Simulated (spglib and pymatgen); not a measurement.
Space group P4/ncc, origin choice 1 (No. 130); a = b = 8.1444 Å, c = 14.5114 Å, α = β = γ = 90.00°

```csv
atom,site,symmetry,x,y,z
Tl,16g,1,0.3405,0.3597,0.1092
Sn,4c,4..,0.5000,0.0000,0.2401
S,8f,..2,0.1703,0.1703,0.2500
S,4c,4..,0.0000,0.5000,0.0853
```

List all atoms of the conventional cell.

32 atoms, in fractional coordinates:

```
atom       x       y       z
----  ------  ------  ------
Tl    0.1403  0.1595  0.6092
Tl    0.1403  0.8405  0.1092
Tl    0.1595  0.1403  0.8908
Tl    0.1595  0.8597  0.3908
Tl    0.3405  0.3597  0.1092
Tl    0.3405  0.6403  0.6092
Tl    0.3597  0.3405  0.3908
Tl    0.3597  0.6595  0.8908
Tl    0.6403  0.3405  0.8908
Tl    0.6403  0.6595  0.3908
Tl    0.6595  0.3597  0.6092
Tl    0.6595  0.6403  0.1092
Tl    0.8405  0.1403  0.3908
Tl    0.8405  0.8597  0.8908
Tl    0.8597  0.1595  0.1092
Tl    0.8597  0.8405  0.6092
Sn    0.0000  0.5000  0.2599
Sn    0.0000  0.5000  0.7599
Sn    0.5000  0.0000  0.2401
Sn    0.5000  0.0000  0.7401
S     0.1703  0.1703  0.2500
S     0.1703  0.8297  0.7500
S     0.3297  0.3297  0.7500
S     0.3297  0.6703  0.2500
S     0.6703  0.3297  0.2500
S     0.6703  0.6703  0.7500
S     0.8297  0.1703  0.7500
S     0.8297  0.8297  0.2500
S     0.0000  0.5000  0.0853
S     0.0000  0.5000  0.5853
S     0.5000  0.0000  0.4147
S     0.5000  0.0000  0.9147
```

Structure: Materials Project mp-9622, relaxed with DFT. (spglib and pymatgen; tolerance 0.01 Å.)
